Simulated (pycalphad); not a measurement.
Computed with pycalphad from the COST 507 light-alloy database (1999), at 1 atm. These are 1990s assessments: newer ones move some temperatures and phases. Amounts are mole fractions of atoms.

Question: Give the equilibrium state of Ce-41.14Al (wt.%) at 877 °C.

Answer: 
```
T = 1150.00 K, P = 101325 Pa, N = 1 mol of atoms
G = -92044 J/mol, H = -14484 J/mol, S = 67.44 J/(mol K)  (SER reference)
chemical potentials (J/mol): Ce -186732, Al -65956
phase             fraction      x(Ce)      x(Al)
AL11_CEND3L         0.9520     0.2143     0.7857
AL3_CEND            0.0480     0.2500     0.7500
```

Question: Give the equilibrium state of Ce-41.14Al (wt.%) at 1127 °C.

Answer: 
```
T = 1400.00 K, P = 101325 Pa, N = 1 mol of atoms
G = -109796 J/mol, H = -5627 J/mol, S = 74.41 J/(mol K)  (SER reference)
chemical potentials (J/mol): Ce -207556, Al -82862
phase             fraction      x(Ce)      x(Al)
AL11_CEND3H         0.9520     0.2143     0.7857
AL3_CEND            0.0480     0.2500     0.7500
```

Database names, with the compositions (at.%) that they take in these runs: AL11_CEND3H: Al 79 Ce 21; AL3_CEND: Al 75 Ce 25; AL11_CEND3L: Al 79 Ce 21.
